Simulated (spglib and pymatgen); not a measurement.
Space group P6₃/mmc (No. 194); a = 8.549 Å, b = 8.549 Å, c = 8.210 Å, α = 90.00°, β = 90.00°, γ = 120.00°

| atom | site | symmetry | x | y | z |
|---|---|---|---|---|---|
| Y | 2b | -6m2 | 0.0000 | 0.0000 | 0.2500 |
| Y | 2d | -6m2 | 0.6667 | 0.3333 | 0.2500 |
| Al | 6g | .2/m. | 0.5000 | 0.5000 | 0.5000 |
| Fe | 4f | 3m. | 0.3333 | 0.6667 | 0.1116 |
| Fe | 12j | m.. | 0.0294 | 0.3526 | 0.2500 |
| Fe | 12k | .m. | 0.3321 | 0.1661 | 0.0119 |

Do the factor-group analysis of the Γ-point phonons.

Point group 6/mmm, 38 atoms in the primitive cell, 114 modes. Γ = 5A1g + 3A2g + 6B1g + 2B2g + 6E1g + 10E2g + 3A1u + 8A2u + 4B1u + 7B2u + 13E1u + 9E2u. Acoustic: A2u + E1u. IR active: 7A2u + 12E1u. Raman active: 5A1g + 6E1g + 10E2g. Silent: 3A2g + 6B1g + 2B2g + 3A1u + 4B1u + 7B2u + 9E2u. (Labels as in phonopy's character tables, standard setting.)

Coordinates from mp-1196730 of the Materials Project (computed, not measured). Worked out with spglib and pymatgen to 0.01 Å.
